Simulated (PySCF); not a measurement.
Gas-phase reaction: InCl + Cl + H → InHCl₂

Energies from PySCF, thermal terms from the rigid-rotor harmonic-oscillator model, ideal gas at 1 bar. † marks an energy on the PBE0/def2-TZVP geometry and frequencies. MP2 and CCSD(T) freeze the core. Open shells (unrestricted): Cl (multiplicity 2, electronic degeneracy 6), H (multiplicity 2); the rest are closed-shell singlets. Spin-orbit splitting is ignored; it lowers the true energy and changes the entropy of Cl. In: scalar-relativistic def2 core potential, no spin-orbit coupling. InHCl₂: computed as isolated molecules; such fragments, hydroxides, amides, oligomers or adducts are transient or little studied in the gas. MP2 isn't extrapolated to the basis-set limit; its ΔH°(298 K) is -446.6 kJ in def2-SVP and -453.2 kJ in def2-TZVPP. CCSD(T) isn't extrapolated to the basis-set limit; its ΔH°(298 K) is -433.9 kJ in def2-SVP and -454.5 kJ in def2-TZVPP. The harmonic model lacks anharmonicity and excited electronic states, which grow with temperature; levels with a mode under 35 cm⁻¹ are left out. Soft modes under 120 cm⁻¹ make the harmonic entropy rough for InHCl₂.

ΔH° and ΔS° at 298 K: CCSD(T)/def2-SVP† -434 kJ, -218 J/K; CCSD(T)/def2-TZVPP† -455 kJ, -218 J/K; MP2/def2-SVP† -447 kJ, -218 J/K.

**Question.** With the heat capacities included, give log10 K (1 bar) at 500, 1200, 1400, 1800, 2500 K from CCSD(T)/def2-SVP†, CCSD(T)/def2-TZVPP†, MP2/def2-SVP†.

**Answer.** 
```csv
T (K),CCSD(T)/def2-SVP†,CCSD(T)/def2-TZVPP†,MP2/def2-SVP†
500,33.9,36.1,35.2
1200,7.3,8.2,7.9
1400,4.6,5.4,5.1
1800,1.0,1.6,1.3
2500,-2.6,-2.1,-2.3
```
